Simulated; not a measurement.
Trial structure: [Al(Me)2(OSiH3)]+, ligands placed rigidly round Al1: trigonal pyramidal.

```xyz
14

Al     0.2172     0.3819     1.2914
C      1.9093     0.3819     0.2341
H      2.5710    -0.4414     0.5223
H      2.4751     1.3070     0.3709
H      1.7238     0.2639    -0.8370
C     -0.6291     1.8478     0.2337
H     -1.6621     1.5967    -0.0256
H     -0.1021     2.0465    -0.7026
H     -0.6495     2.7965     0.7772
O     -0.4977    -0.8563     0.3980
Si    -1.1972    -2.0855    -0.4052
H     -2.4570    -2.3918     0.2771
H     -0.2727    -3.2184    -0.3587
H     -1.4288    -1.6289    -1.7758
```
Charge +1, spin multiplicity 2.

The numbers are results of PBE0/def2-TZVP, unrestricted as run, not measurements.

After 25 energy evaluations the energy has fallen by 1.81 eV and the intended bonds are there, in a shape that is trigonal planar. The end point (C1): very flat minimum (lowest mode 12 cm⁻¹; its symmetry is not resolved).

Final geometry:
```xyz
14

Al     0.0553     0.4184     0.0641
C      2.1442     0.5097     0.1963
H      2.2708    -0.2140     1.0049
H      2.4540     1.5264     0.4130
H      2.3774     0.1417    -0.8054
C     -0.5889     2.2784     0.3034
H     -1.6720     2.1534     0.2039
H     -0.1666     2.9030    -0.4831
H     -0.2983     2.6246     1.2950
O     -0.6478    -1.0354    -0.1920
Si    -1.3470    -2.5313    -0.4509
H     -2.4822    -2.6524     0.4894
H     -0.3082    -3.5502    -0.1781
H     -1.7906    -2.5724    -1.8607
```

At the end point <S²> = 0.76. Bonds are judged by distance (1.2 times the sum of covalent radii, 1.32 for bridging hydrogen, 1.5 where pieces are held stiffly; atoms across a flat four-ring of two O, N, S or halogen bridges, and doubly bridged s-block atoms, are not joined).
